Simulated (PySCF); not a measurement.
Gas-phase reaction: 2 WF5OH + 2 O3 = W2O6 + 5 F2 + H2O2

Energies from PySCF (xtb for GFN2), thermal terms from the rigid-rotor harmonic-oscillator model, ideal gas at 1 bar. S°(298 K) at PBE0/def2-TZVP differs from the NASA 1993 table for H2O2 (-8 J/mol/K); whether the harmonic model or the table's entry is off was not settled. † marks an energy on the PBE0/def2-TZVP geometry and frequencies; other levels use their own. MP2 and CCSD(T) freeze the core. All species are closed-shell singlets. W: scalar-relativistic def2 core potential, no spin-orbit coupling. No R ln 2 is added for the mirror-image form of H2O2. WF5OH, W2O6: computed as isolated molecules; such fragments, hydroxides, amides, oligomers or adducts are transient or little studied in the gas. MP2 isn't extrapolated to the basis-set limit; its ΔH°(298 K) is 1823.7 kJ in def2-SVP and 1794.7 kJ in def2-TZVPP. CCSD(T) isn't extrapolated to the basis-set limit. The harmonic model lacks anharmonicity and excited electronic states, which grow with temperature; levels with a mode under 35 cm⁻¹ are left out. Strong static correlation: O3. Internal rotation in H2O2 is treated as a harmonic vibration of one conformer, which makes the entropy rough. Soft modes under 120 cm⁻¹ make the harmonic entropy rough for WF5OH, W2O6. Warning, large T1 diagnostic: O3, W2O6, WF5OH (CCSD(T)/def2-SVP†). Warning, point group unlike the PBE0 one: H2O2, WF5OH (GFN2-xTB).

```csv
level,"ΔE electronic, kJ","ΔH°(298 K), kJ","ΔS°(298 K), J/K","ΔG°(1600 K), kJ"
BLYP/def2-TZVP†,1832,1825,366,1281
CCSD(T)/def2-SVP†,1797,1790,366,1246
GFN2-xTB,2838,2825,405,2212
HF/def2-TZVP†,1780,1774,366,1229
M06-2X/def2-TZVP†,1799,1792,366,1248
MP2/def2-TZVPP†,1801,1795,366,1250
PBE/def2-SVP,2002,1994,353,1468
PBE0/def2-SVP†,1940,1934,366,1390
r2SCAN/def2-TZVP†,1957,1951,366,1407
ωB97X-V/def2-TZVP†,1852,1845,366,1301
```
ΔH° is lowest at HF/def2-TZVP† and highest at GFN2-xTB. No reference value is set beside these.
